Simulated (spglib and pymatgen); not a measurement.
# Ba$_{3}$SmRu$_{2}$O$_{9}$ structure problem

Space group P6₃/mmc (No. 194); a = 5.9943 Å, b = 5.9943 Å, c = 14.7912 Å, α = 90.00°, β = 90.00°, γ = 120.00°

```tsv
atom	site	symmetry	x	y	z
Ba	4f	3m.	0.6667	0.3333	0.0991
Ba	2b	-6m2	0.0000	0.0000	0.2500
Sm	2a	-3m.	0.0000	0.0000	0.0000
Ru	4f	3m.	0.3333	0.6667	0.1656
O	12k	.m.	0.1776	0.3552	0.0908
O	6h	mm2	0.0190	0.5095	0.2500
```

Primitive lattice vectors (Å):
```
 5.9943   0.0000   0.0000
-2.9971   5.1912   0.0000
 0.0000   0.0000  14.7912
```

**Question.** Compute the reciprocal basis b1, b2, b3 (a_i·b_j = 2π δ_ij).

**Answer.** rows in 1/Å:
```
1.0482  0.6052  0.0000
0.0000  1.2104  0.0000
0.0000  0.0000  0.4248
```

Zone volume 0.5389 Å⁻³.

**Question.** How many irreducible k-points remain of a Γ-centred 9×9×3 mesh, with time reversal?

**Answer.** 24 of 243.

Coordinates from mp-6077 of the Materials Project (computed, not measured). Analysis: spglib and pymatgen, 0.01 Å.
